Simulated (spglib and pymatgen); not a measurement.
Space group P-1 (No. 2); a = 4.9559 Å, b = 7.5583 Å, c = 7.8699 Å, α = 81.68°, β = 83.66°, γ = 73.92°

| atom | site | symmetry | x | y | z |
|---|---|---|---|---|---|
| K | 1a | -1 | 0.0000 | 0.0000 | 0.0000 |
| Al | 1c | -1 | 0.0000 | 0.5000 | 0.0000 |
| H | 2i | 1 | 0.1276 | 0.7823 | 0.4107 |
| H | 2i | 1 | 0.6862 | 0.0020 | 0.3785 |
| P | 2i | 1 | 0.4194 | 0.6047 | 0.2251 |
| P | 2i | 1 | 0.3131 | 0.2363 | 0.3160 |
| O | 2i | 1 | 0.1658 | 0.1647 | 0.4781 |
| O | 2i | 1 | 0.1617 | 0.2800 | 0.1512 |
| O | 2i | 1 | 0.2398 | 0.6281 | 0.0739 |
| O | 2i | 1 | 0.3790 | 0.4260 | 0.3539 |
| O | 2i | 1 | 0.7275 | 0.5884 | 0.1780 |
| O | 2i | 1 | 0.3075 | 0.7727 | 0.3320 |
| O | 2i | 1 | 0.6098 | 0.0975 | 0.2783 |

**Question.** Decompose the zone-centre vibrations into irreducible representations and say which are IR or Raman active.

**Answer.** Point group -1, 24 atoms in the primitive cell, 72 modes. Γ = 33Ag + 39Au. Acoustic: 3Au. IR active: 36Au. Raman active: 33Ag. Silent: none. (Labels as in phonopy's character tables, standard setting.)

The structure is the DFT-relaxed one (GGA, GGA+U or r2SCAN) of Materials Project entry mp-722684. By spglib and pymatgen, symprec 0.01 Å.
